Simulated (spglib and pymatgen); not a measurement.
Space group P4/mbm (No. 127); a = b = 12.3516 Å, c = 4.0933 Å, α = β = γ = 90.00°

```csv
atom,site,symmetry,x,y,z
Sc,4h,m.2m,0.3841,0.1159,0.5000
Sc,4h,m.2m,0.1730,0.3270,0.5000
Sc,2a,4/m..,0.0000,0.0000,0.0000
Si,4g,m.2m,0.0659,0.4341,0.0000
Si,8i,m..,0.2004,0.1660,0.0000
Si,8j,m..,0.0063,0.1517,0.5000
Ir,8i,m..,0.0191,0.2461,0.0000
```

Task: Generate every atomic position in the conventional cell.

Result: 38 atoms, in fractional coordinates:

| atom | x | y | z |
|---|---|---|---|
| Sc | 0.1159 | 0.6159 | 0.5000 |
| Sc | 0.3841 | 0.1159 | 0.5000 |
| Sc | 0.6159 | 0.8841 | 0.5000 |
| Sc | 0.8841 | 0.3841 | 0.5000 |
| Sc | 0.1730 | 0.3270 | 0.5000 |
| Sc | 0.3270 | 0.8270 | 0.5000 |
| Sc | 0.6730 | 0.1730 | 0.5000 |
| Sc | 0.8270 | 0.6730 | 0.5000 |
| Sc | 0.0000 | 0.0000 | 0.0000 |
| Sc | 0.5000 | 0.5000 | 0.0000 |
| Si | 0.0659 | 0.4341 | 0.0000 |
| Si | 0.4341 | 0.9341 | 0.0000 |
| Si | 0.5659 | 0.0659 | 0.0000 |
| Si | 0.9341 | 0.5659 | 0.0000 |
| Si | 0.1660 | 0.7996 | 0.0000 |
| Si | 0.2004 | 0.1660 | 0.0000 |
| Si | 0.2996 | 0.6660 | 0.0000 |
| Si | 0.3340 | 0.2996 | 0.0000 |
| Si | 0.6660 | 0.7004 | 0.0000 |
| Si | 0.7004 | 0.3340 | 0.0000 |
| Si | 0.7996 | 0.8340 | 0.0000 |
| Si | 0.8340 | 0.2004 | 0.0000 |
| Si | 0.0063 | 0.1517 | 0.5000 |
| Si | 0.1517 | 0.9937 | 0.5000 |
| Si | 0.3483 | 0.4937 | 0.5000 |
| Si | 0.4937 | 0.6517 | 0.5000 |
| Si | 0.5063 | 0.3483 | 0.5000 |
| Si | 0.6517 | 0.5063 | 0.5000 |
| Si | 0.8483 | 0.0063 | 0.5000 |
| Si | 0.9937 | 0.8483 | 0.5000 |
| Ir | 0.0191 | 0.2461 | 0.0000 |
| Ir | 0.2461 | 0.9809 | 0.0000 |
| Ir | 0.2539 | 0.4809 | 0.0000 |
| Ir | 0.4809 | 0.7461 | 0.0000 |
| Ir | 0.5191 | 0.2539 | 0.0000 |
| Ir | 0.7461 | 0.5191 | 0.0000 |
| Ir | 0.7539 | 0.0191 | 0.0000 |
| Ir | 0.9809 | 0.7539 | 0.0000 |

Coordinates from mp-1195748 of the Materials Project (computed, not measured). Analysis: spglib and pymatgen, 0.01 Å.
